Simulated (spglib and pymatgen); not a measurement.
# EuMgPb in Pnma

```cif
data_Eu4Mg4Pb4
_chemical_formula_sum 'Eu4 Mg4 Pb4'
_space_group_name_H-M_alt 'Pnma'
_space_group_IT_number 62
_space_group_name_Hall '-P 2ac 2n'
_cell_length_a 8.14011
_cell_length_b 4.93554
_cell_length_c 9.01584
_cell_angle_alpha 90.000
_cell_angle_beta 90.000
_cell_angle_gamma 90.000
loop_
_atom_site_label
_atom_site_type_symbol
_atom_site_symmetry_multiplicity
_atom_site_Wyckoff_symbol
_atom_site_fract_x
_atom_site_fract_y
_atom_site_fract_z
_atom_site_occupancy
Eu1 Eu 4 c 0.01911 0.25000 0.31539 1
Mg1 Mg 4 c 0.15308 0.25000 0.93361 1
Pb1 Pb 4 c 0.22879 0.75000 0.11310 1
```

Task: Do the factor-group analysis of the Γ-point phonons.

Result: Point group mmm, 12 atoms in the primitive cell, 36 modes. Γ = 6Ag + 3B1g + 6B2g + 3B3g + 3Au + 6B1u + 3B2u + 6B3u. Acoustic: B1u + B2u + B3u. IR active: 5B1u + 2B2u + 5B3u. Raman active: 6Ag + 3B1g + 6B2g + 3B3g. Silent: 3Au. (Labels as in phonopy's character tables, standard setting.)

The structure is the DFT-relaxed one (GGA, GGA+U or r2SCAN) of Materials Project entry mp-1103008. (spglib and pymatgen; tolerance 0.01 Å.)
